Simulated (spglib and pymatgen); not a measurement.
**LiDySn in P6₃mc**

Space group P6₃mc (No. 186); a = 9.370 Å, b = 9.370 Å, c = 7.333 Å, α = 90.00°, β = 90.00°, γ = 120.00°

```json
[
 {"atom": "Li", "site": "6c", "symmetry": ".m.", "x": "0.1661", "y": "0.3322", "z": "0.2888"},
 {"atom": "Li", "site": "2b", "symmetry": "3m.", "x": "0.6667", "y": "0.3333", "z": "0.1613"},
 {"atom": "Dy", "site": "6c", "symmetry": ".m.", "x": "0.5134", "y": "0.0269", "z": "0.4950"},
 {"atom": "Dy", "site": "2a", "symmetry": "3m.", "x": "0.0000", "y": "0.0000", "z": "0.0028"},
 {"atom": "Sn", "site": "6c", "symmetry": ".m.", "x": "0.3347", "y": "0.1673", "z": "0.2301"},
 {"atom": "Sn", "site": "2b", "symmetry": "3m.", "x": "0.3333", "y": "0.6667", "z": "0.2649"}
]
```

The cell is strained by -2 % along [001]; perpendicular directions and fractional coordinates are kept.

What space group results, and how do the sites split?

Hexagonal, point group 6mm (order 12, from 12), Pearson symbol hP24. (No energy is implied.) Sites in one of the equivalent settings:

Space group P6₃mc (No. 186); a = 9.3696 Å, b = 9.3696 Å, c = 7.1866 Å, α = 90.00°, β = 90.00°, γ = 120.00°

```
atom  site  symmetry       x       y       z
----  ----  --------  ------  ------  ------
Li      6c       .m.  0.1661  0.3322  0.2888
Li      2b       3m.  0.6667  0.3333  0.1613
Dy      6c       .m.  0.5134  0.0269  0.4950
Dy      2a       3m.  0.0000  0.0000  0.0028
Sn      6c       .m.  0.3347  0.1673  0.2301
Sn      2b       3m.  0.3333  0.6667  0.2649
```

The structure is the DFT-relaxed one (GGA, GGA+U or r2SCAN) of Materials Project entry mp-1192210. By spglib and pymatgen, symprec 0.01 Å.
